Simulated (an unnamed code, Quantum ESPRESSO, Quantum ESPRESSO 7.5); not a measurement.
# 1T-HfSTe, 1 layer: biaxial strain by an ASE script

Wanted: deformation of the bands of 1T-HfSTe, 1 layer, driven from Python.

Method: plane-wave DFT, PBE, GBRV ultrasoft pseudopotentials (geometry by the unnamed code with PAW datasets; geometry under PBE), in Quantum ESPRESSO 7.5.

Report form: the programs' logs are mostly left out.

## 1. The starting structure

The cell holds 3 atoms: 1 Te, 1 Hf and 1 S. Its edges and angles: a = 3.805 Å, b = 3.805 Å, c = 18.479 Å, α = 90.0°, β = 90.0°, γ = 120.0°. It derives from HfSTe. Vacuum lies along c.

Structure file:

```cif
data_structure
_symmetry_space_group_name_H-M 'P 1'
_symmetry_Int_Tables_number 1
_cell_length_a 3.8050
_cell_length_b 3.8050
_cell_length_c 18.4792
_cell_angle_alpha 90.000
_cell_angle_beta 90.000
_cell_angle_gamma 120.000
_cell_volume 231.70
loop_
_atom_site_label
_atom_site_type_symbol
_atom_site_fract_x
_atom_site_fract_y
_atom_site_fract_z
_atom_site_occupancy
Te1 Te 0.66667 0.33333 0.40586 1
Hf2 Hf 0.00000 0.00000 0.51442 1
S3 S 0.33333 0.66667 0.59414 1
```

This sheet is a model structure: its symmetry is held, and its stability is not tested here.

## 2. Geometry from the unnamed code

The geometry comes first, from a plane-wave PAW code, so that the later runs on this slab share one structure.

File input.yaml:

```yaml
crystal:
  lattice:
    - [3.805, 0.0, 0.0]
    - [-1.9025, 3.2952266614, 0.0]
    - [0.0, 0.0, 18.4792423705]
  atoms:
    - { symbol: Te, position: [0.6666666667, 0.3333333333, 0.405860795] }
    - { symbol: Hf, position: [0.0, 0.0, 0.5144228609] }
    - { symbol: S, position: [0.3333333333, 0.6666666667, 0.594139205] }
kpoints:
  mp_grid: { grid: [12, 12, 1] }
hamiltonian:
  xc: pbe
scf:
  occupations: { method: fermi_dirac, width: 0.05 }
  convergence: { dr2_threshold: 1.0e-08 }
efield:
  axis: 3
  dipole_correction: true
  ramp_position: 0.97
  ramp_width: 0.04
relax:
  f_tol: 0.01
  cell: { fix: [c, alpha, beta] }
output:
  write_potential: true
  write_density: true
  volumetric_format: npy
```

Launch:

```bash
dft run input.yaml --threads 2 --pin off --max-ram 4096MiB --backend cpu --events-out ev --progress --plain --runs-dir out
```

Elapsed: 24 s, on 2 threads of Arm Neoverse V2, shared host; peak memory 0.52 GiB; 47 s of CPU time.

Step by step:

| step | energy less that of the first step (eV) | largest force component (eV/Å) | pressure (GPa) | volume (Å³) |
| --- | --- | --- | --- | --- |
| 1 | 0.0000 | 1.4892 | -1.92 | 231.70 |
| 2 | -0.1689 | 0.5240 | 0.78 | 229.95 |
| 3 | -0.1893 | 0.0377 | -0.06 | 232.14 |
| 4 | -0.1895 | 0.0018 | 0.00 | 232.05 |
| 5* | -0.1895 | 0.0019 | 0.00 | 232.05 |

Relaxation steps marked * repeat the geometry before them on a plane-wave basis chosen anew for their cell, so energy and pressure can jump there.

Forces are held to the 6 operations that the run works with; a distortion that breaks them can't arise in this run.

| cell as run | before | after | change |
| --- | --- | --- | --- |
| a (Å) | 3.805 | 3.808 | +0.1 % |
| b (Å) | 3.805 | 3.808 | +0.1 % |

The atoms that moved most (Å, along periodic axes as changes of fractional coordinates times the final cell, across vacuum about the mean position):

| atom | dx | dy | dz | length |
| --- | --- | --- | --- | --- |
| S3 | 0.000 | 0.000 | -0.155 | 0.155 |
| Te1 | 0.000 | 0.000 | 0.129 | 0.129 |
| Hf2 | 0.000 | 0.000 | 0.026 | 0.026 |

The relaxed structure:

```xyz
3
Lattice="3.8079 0.0000 0.0000 -1.9039 3.2977 0.0000 0.0000 0.0000 18.4792" Properties=species:S:1:pos:R:3
Te    1.9039    1.0992    7.6291
Hf    0.0000    0.0000    9.5320
S     0.0000    2.1985   10.8244
```

Numbers from this step:

| Property | Result |
| --- | --- |
| free energy | -23606.9486 eV |
| energy at zero smearing | -23606.9465 eV |
| smearing term TS | 0.004310 eV |
| Fermi energy | 0.6455 eV |
| symmetry operations | 6 |
| work function of the upper face | 4.721 eV |
| work function of the lower face | 4.638 eV |
| dipole along the normal | -0.005759 e·Å |

## 3. Running the series

Under ESM bc1 levels count from the vacuum, or from the mean of the two vacuum levels where the sheet has a dipole, so band edges at unlike strains can be compared.

Level of this step: plane-wave DFT, PBE, GBRV ultrasoft pseudopotentials (Quantum ESPRESSO 7.5).

File run.py:

```python
import json
import numpy as np
from ase import Atoms
from ase.calculators.espresso import Espresso, EspressoProfile

profile = EspressoProfile(command='mpirun -n 2 pw.x -nk 2', pseudo_dir='../pseudo')
pseudopotentials = {'Hf': 'hf_pbe_v1.uspp.F.UPF', 'S': 's_pbe_v1.4.uspp.F.UPF', 'Te': 'te_pbe_v1.uspp.F.UPF'}
system = {'ecutwfc': 40, 'ecutrho': 200, 'occupations': 'smearing', 'smearing': 'fd', 'degauss': 0.002}


def calculator(name, kpts, **extra):
    data = dict(control=dict(tprnfor=True, verbosity='high', disk_io='none'),
                system=system | extra,
                electrons=dict(conv_thr=1e-09, mixing_beta=0.4, mixing_mode='plain',
                               electron_maxstep=100))
    return Espresso(profile=profile, directory=name, pseudopotentials=pseudopotentials, kpts=kpts, input_data=data)


def centre(atoms):
    z = atoms.positions[:, 2]
    atoms.positions[:, 2] -= (z.max() + z.min()) / 2  # ESM wants the slab about z = 0
    return atoms

sheet = Atoms(
    ['Te', 'Hf', 'S'],
    scaled_positions=[
        [0.6666666667, 0.3333333333, 0.4128450257],
        [0.0000000000, 0.0000000000, 0.5158205953],
        [0.3333333333, 0.6666666667, 0.5857572399]],
    cell=[
        [3.807898907505, 0.000000000000, 0.000000000000],
        [-1.903949453753, 3.297737188942, 0.000000000000],
        [0.000000000000, 0.000000000000, 18.479242370500]],
    pbc=True)

rows = []
for strain in [-0.03, -0.015, 0.0, 0.015, 0.03]:
    atoms = sheet.copy()
    atoms.set_cell(sheet.cell.array * [[1 + strain], [1 + strain], [1]], scale_atoms=True)
    atoms = centre(atoms)
    atoms.calc = calculator(f's{strain:+.3f}', (12, 12, 1), assume_isolated='esm', esm_bc='bc1', nbnd=16)
    energy = atoms.get_potential_energy()
    levels = np.array([atoms.calc.get_eigenvalues(kpt=i) for i in range(len(atoms.calc.get_ibz_k_points()))])
    top, bottom = levels[:, 11].max(), levels[:, 12].min()
    direct = (levels[:, 12] - levels[:, 11]).min()
    rows.append([strain, energy, top, bottom, direct])
    print(f'strain {strain:+.3f}: E = {energy:.5f} eV, valence top {top:.3f}, conduction bottom {bottom:.3f}, '
          f'gap {bottom - top:.3f}, least direct gap {direct:.3f} eV')

x, energy, top, bottom, direct = np.array(rows).T
area = np.linalg.norm(np.cross(*sheet.cell[:2]))
stiffness = np.polyfit(x, energy, 2)[0] / area * 16.0218  # C11 + C12, heights clamped
print(f'valence and conduction edges move by {np.polyfit(x, top, 1)[0]:.2f} and {np.polyfit(x, bottom, 1)[0]:.2f} eV per unit biaxial strain')
print(f'C11 + C12 with clamped heights: {stiffness:.1f} N/m')
json.dump(dict(rows=rows, stiffness=stiffness), open('result.json', 'w'))
```

Launch:

```bash
OMP_NUM_THREADS=1 python run.py
```

Read from the output:

```
biaxial stiffness : 113.5 N/m
```

Band edge from the vacuum level against biaxial strain:

| biaxial strain (%) | valence top (eV) | conduction bottom (eV) |
| --- | --- | --- |
| -3.00 | -4.24 | -4.62 |
| -1.50 | -4.41 | -4.61 |
| 0.00 | -4.58 | -4.61 |
| 1.50 | -4.72 | -4.62 |
| 3.00 | -4.85 | -4.63 |

The gap by biaxial strain:

| biaxial strain (%) | on the mesh (eV) | least direct (eV) |
| --- | --- | --- |
| -3.00 | -0.372 | 0.493 |
| -1.50 | -0.201 | 0.573 |
| 0.00 | -0.0392 | 0.654 |
| 1.50 | 0.0939 | 0.713 |
| 3.00 | 0.224 | 0.776 |

Energy over the lowest against biaxial strain:

| biaxial strain (%) | energy over the lowest (meV) |
| --- | --- |
| -3.00 | 87.3 |
| -1.50 | 21.2 |
| 0.00 | 0 |
| 1.50 | 18.3 |
| 3.00 | 72.6 |

## 4. Running the series: PBE, SSSP efficiency

Level of this step: plane-wave DFT, PBE, SSSP efficiency pseudopotentials (Quantum ESPRESSO 7.5).

run.py, as its differences from the input of step 3:

```diff
@@ -6,4 +6,4 @@
 profile = EspressoProfile(command='mpirun -n 2 pw.x -nk 2', pseudo_dir='../pseudo')
-pseudopotentials = {'Hf': 'hf_pbe_v1.uspp.F.UPF', 'S': 's_pbe_v1.4.uspp.F.UPF', 'Te': 'te_pbe_v1.uspp.F.UPF'}
-system = {'ecutwfc': 40, 'ecutrho': 200, 'occupations': 'smearing', 'smearing': 'fd', 'degauss': 0.002}
+pseudopotentials = {'Hf': 'Hf-sp.oncvpsp.upf', 'S': 's_pbe_v1.4.uspp.F.UPF', 'Te': 'Te_pbe_v1.uspp.F.UPF'}
+system = {'ecutwfc': 45, 'ecutrho': 360, 'occupations': 'smearing', 'smearing': 'fd', 'degauss': 0.002}
```

Launch:

```bash
OMP_NUM_THREADS=1 python run.py
```

This step gave:

```
biaxial stiffness : 113.0 N/m
```

The band edge from the vacuum level by biaxial strain:

| biaxial strain (%) | valence top (eV) | conduction bottom (eV) |
| --- | --- | --- |
| -3.00 | -4.23 | -4.60 |
| -1.50 | -4.39 | -4.60 |
| 0.00 | -4.56 | -4.60 |
| 1.50 | -4.70 | -4.61 |
| 3.00 | -4.84 | -4.62 |

The gap by biaxial strain:

| biaxial strain (%) | on the mesh (eV) | least direct (eV) |
| --- | --- | --- |
| -3.00 | -0.377 | 0.484 |
| -1.50 | -0.206 | 0.566 |
| 0.00 | -0.0433 | 0.648 |
| 1.50 | 0.0906 | 0.708 |
| 3.00 | 0.221 | 0.772 |

Table of energy over the lowest by biaxial strain:

| biaxial strain (%) | energy over the lowest (meV) |
| --- | --- |
| -3.00 | 85.4 |
| -1.50 | 20.3 |
| 0.00 | 0 |
| 1.50 | 19.2 |
| 3.00 | 73.9 |

## 5. The arithmetic

Under equal strain ε in the plane, E = A (C11 + C12) ε². From the points at ±1.5 %: d²E/dε² = (21.22 + 18.26 − 2 × 0.00) meV / 0.015² = 175 eV, and 175/(2 × 12.557 Å²) × 16.02 = 112 N/m.

## 6. Results

```yaml
c11_c12_heights_clamped_pbe_gbrv_ultrasoft: 114 N/m
c11_c12_heights_clamped_pbe_sssp_efficiency: 113 N/m
```

**Reading.** The sheet's biaxial stiffness comes to 114 N/m (PBE, GBRV ultrasoft). The bands touch or overlap at some strains, so edges by band count are no gaps there. Heights are clamped under strain, which makes a sheet with several atomic planes too stiff. Semilocal gaps are too small. The sheet carries a dipole, so the two faces have unlike vacuum levels and the zero lies between them. Spin-orbit coupling is left out; depending on the atoms that carry the levels of interest, it can split and shift them by tenths of an eV to an eV or more.

[Logs are printed without paths, hosts, clocks, repeated set-up lines and the standing remarks that a program may print on its own settings, such as how far it seeks lower states.]

[Hosts, paths, dates, database ids (printed as entryN), source tags and the programs' standing remarks are cut or masked in the printed files.]

[Maps of the electrostatic potential energy from the unnamed code leave out the sawtooth potential of an applied field or a dipole correction, so their vacuum need not be flat; planar profiles and work functions include it.]
